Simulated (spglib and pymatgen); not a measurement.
Space group Pbcn (No. 60); a = 4.391 Å, b = 5.623 Å, c = 4.872 Å, α = 90.00°, β = 90.00°, γ = 90.00°

```json
[
 {"atom": "Mn", "site": "8d", "symmetry": "1", "x": "0.2545", "y": "0.3765", "z": "0.4176"},
 {"atom": "N", "site": "4c", "symmetry": ".2.", "x": "0.0000", "y": "0.6278", "z": "0.2500"}
]
```

### Question
Which lines does a powder of this crystal give with neutron radiation (λ = 1.5401 Å)?

### Answer
Simulated powder pattern, neutron, λ = 1.5401 Å (kinematic, ideal powder, no thermal factors, coherent scattering alone; the 30 strongest lines at most, above 1 %, up to 2θ = 90°):

```
2θ (°)  I/Imax (%)    hkl
------  ----------  -----
25.71           51  (110)
31.68           69  (111)
36.85           51  (002)
36.87          100  (021)
41.07           68  (200)
42.38           19  (102)
42.40           38  (121)
45.48           33  (112)
53.07           16  (130)
56.35          8.8  (202)
56.36           18  (221)
56.57           22  (131)
63.17           23  (113)
65.87          8.2  (310)
66.35           21  (132)
68.97           20  (311)
75.73          7.7  (302)
75.74           16  (321)
77.94           16  (312)
78.42           15  (004)
78.46           31  (042)
81.12           98  (223)
81.15           49  (240)
81.30           14  (133)
82.00          7.4  (104)
82.04           14  (142)
83.76          7.2  (330)
84.16           14  (114)
86.63           14  (331)
89.96          6.0  (150)
```

Structure: Materials Project mp-9981, relaxed with DFT. Analysis: spglib and pymatgen, 0.01 Å.
